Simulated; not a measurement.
The pair A = CH3F (SMILES CF) (first 5 atoms), B = AsH3 (SMILES [AsH3]); geometry from B3LYP-D3(BJ)/def2-TZVP.
(charge 0, multiplicity 1):
```xyz
9

C     -0.2447    -0.2855    -0.3594
F     -0.1153     0.8933     0.3714
H     -0.2201    -1.1266     0.3335
H     -1.1949    -0.2611    -0.8935
H      0.5839    -0.3504    -1.0650
As     0.1646    -0.1118     3.4292
H      0.3376    -0.1195     4.9462
H     -0.8667     1.0063     3.4874
H      1.3142     0.8676     3.2383
```

Correlated levels freeze the cores. Filled d and f shells under p-block atoms count as core. MP2 and its Hartree–Fock in aug-cc-pVQZ, aug-cc-pVTZ are density fitted.

The values were computed with Gaussian orbitals. Values without a source in brackets are computed.

The counterpoise-corrected interaction energy is E(AB) − E(A in the pair's basis) − E(B in the pair's basis). Total energies (hartree):

```csv
level,AB,A in the pair's basis,B in the pair's basis
HF/aug-cc-pVTZ,-2375.0706175,-139.0970767,-2235.9736694
MP2/aug-cc-pVTZ,-2375.6780782,-139.5415886,-2236.1340858
HF/aug-cc-pVQZ,-2375.0835279,-139.1064773,-2235.9771859
MP2/aug-cc-pVQZ,-2375.7306099,-139.5811761,-2236.1469008
MP2/aug-cc-pVDZ,-2375.4514790,-139.4173210,-2236.0321331
CCSD(T)/aug-cc-pVDZ,-2375.5138017,-139.4471068,-2236.0647640
```

Q: Work out the counterpoise-corrected interaction energy at the basis-set limit: extrapolate the MP2 correlation part as X⁻³, take Hartree–Fock from the larger set, and add the CCSD(T) − MP2 difference of aug-cc-pVDZ.

A: 
1. Differences (1 hartree = 627.509 kcal/mol): HF/aug-cc-pVTZ 0.081; MP2/aug-cc-pVTZ -1.508; HF/aug-cc-pVQZ 0.085; MP2/aug-cc-pVQZ -1.589; MP2/aug-cc-pVDZ -1.271; CCSD(T)/aug-cc-pVDZ -1.212.
2. Correlation parts, MP2 less HF: -1.589 in aug-cc-pVTZ (X = 3), -1.674 in aug-cc-pVQZ (X = 4).
3. Limit (4³·(-1.674) − 3³·(-1.589))/(4³ − 3³) = -1.736; with HF/aug-cc-pVQZ it gives -1.652.
4. CCSD(T) less MP2 in aug-cc-pVDZ: 0.059.
Result: -1.59 kcal/mol, against -1.51 at MP2/aug-cc-pVTZ. It is an estimate of this method's limit, not of the exact value.
